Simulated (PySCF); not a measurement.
Gas-phase reaction: 3 ZrOCl₂ + O₃ = 3 ZrO₂ + 6 Cl

Energies from PySCF (xtb for GFN2), thermal terms from the rigid-rotor harmonic-oscillator model, ideal gas at 1 bar. S°(298 K) at PBE0/def2-TZVP differs from the NASA 1993 table for ZrO₂ (-6 J/mol/K); whether the harmonic model or the table's entry is off was not settled. † marks an energy on the PBE0/def2-TZVP geometry and frequencies; other levels use their own. CCSD(T) freezes the core. Open shells (unrestricted): Cl (multiplicity 2, electronic degeneracy 6); the rest are closed-shell singlets. GFN2 has no spin-polarisation term. Spin-orbit splitting is ignored; it lowers the true energy and changes the entropy of Cl. B3LYP is the form with VWN-RPA correlation. Zr: scalar-relativistic def2 core potential, no spin-orbit coupling. ZrOCl₂: computed as isolated molecules; such fragments, hydroxides, amides, oligomers or adducts are transient or little studied in the gas. CCSD(T) isn't extrapolated to the basis-set limit; its ΔH°(298 K) is 1491.7 kJ in def2-SVP and 1560.5 kJ in def2-TZVPP. The harmonic model lacks anharmonicity and excited electronic states, which grow with temperature; levels with a mode under 35 cm⁻¹ are left out. Strong static correlation: O₃. Soft modes under 120 cm⁻¹ make the harmonic entropy rough for ZrOCl₂. Warning, large T1 diagnostic: O₃, ZrO₂ (CCSD(T)/def2-TZVPP†).

ΔH° and ΔS° at 298 K: B3LYP/def2-TZVP† 1514 kJ, 553 J/K; CCSD(T)/def2-TZVPP† 1560 kJ, 553 J/K; GFN2-xTB 2103 kJ, 576 J/K; PBE/def2-SVP 1685 kJ, 554 J/K; PBE/def2-TZVP† 1627 kJ, 553 J/K; PBE0/def2-TZVP 1603 kJ, 553 J/K.

Question: With the heat capacities included, give log10 K (1 bar) at 500, 800, 1200, 1800, 2500 K from B3LYP/def2-TZVP†, CCSD(T)/def2-TZVPP†, GFN2-xTB, PBE/def2-SVP, PBE/def2-TZVP†, PBE0/def2-TZVP.

Answer: 
```csv
T (K),B3LYP/def2-TZVP†,CCSD(T)/def2-TZVPP†,GFN2-xTB,PBE/def2-SVP,PBE/def2-TZVP†,PBE0/def2-TZVP
500,-129.3,-134.1,-189.6,-147.1,-141.1,-138.6
800,-70.0,-73.0,-107.1,-81.1,-77.3,-75.7
1200,-37.0,-39.0,-61.3,-44.4,-41.9,-40.9
1800,-15.1,-16.4,-30.8,-20.1,-18.4,-17.7
2500,-2.9,-3.8,-13.8,-6.4,-5.2,-4.7
```
